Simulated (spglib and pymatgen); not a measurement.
Simulated powder pattern, Cu Kα1, λ = 1.54056 Å (kinematic, ideal powder, no thermal factors, no anomalous dispersion; the 14 strongest lines at most, above 1 %, up to 2θ = 90°):

```csv
2θ (°),I/Imax (%)
27.73,26
28.01,15
32.24,35
32.57,13
36.54,92
42.97,100
46.72,9.7
49.74,9.5
52.63,11
55.20,13
60.27,12
68.22,9.1
74.93,25
89.68,12
```

Problem. Pick the candidate that matches the pattern.
(A) La(NiSn)2, P4/nmm, origin choice 1 (No. 129), a = b = 4.4535 Å, c = 10.2463 Å, α = β = γ = 90.00°
(B) Tb2Ni2Sn, Immm (No. 71), a = 4.2541 Å, b = 5.6255 Å, c = 8.3016 Å, α = β = γ = 90.00°
(C) La(Ni2Sn)2, I4/mcm (No. 140), a = b = 7.7702 Å, c = 7.9264 Å, α = β = γ = 90.00°
(D) La3Ni2Sn7, Cmmm (No. 65), a = 4.6230 Å, b = 27.7708 Å, c = 4.6330 Å, α = β = γ = 90.00°

Solution. C, La(Ni2Sn)2, I4/mcm (No. 140), a = b = 7.7702 Å, c = 7.9264 Å, α = β = γ = 90.00°

Other candidates: La3Ni2Sn7, DFT-relaxed, Materials Project mp-13093; La(NiSn)2, DFT-relaxed, Materials Project mp-1078717; Tb2Ni2Sn, DFT-relaxed, Materials Project mp-1068217.

Structure: Materials Project mp-1104302, relaxed with DFT. By spglib and pymatgen, symprec 0.01 Å.
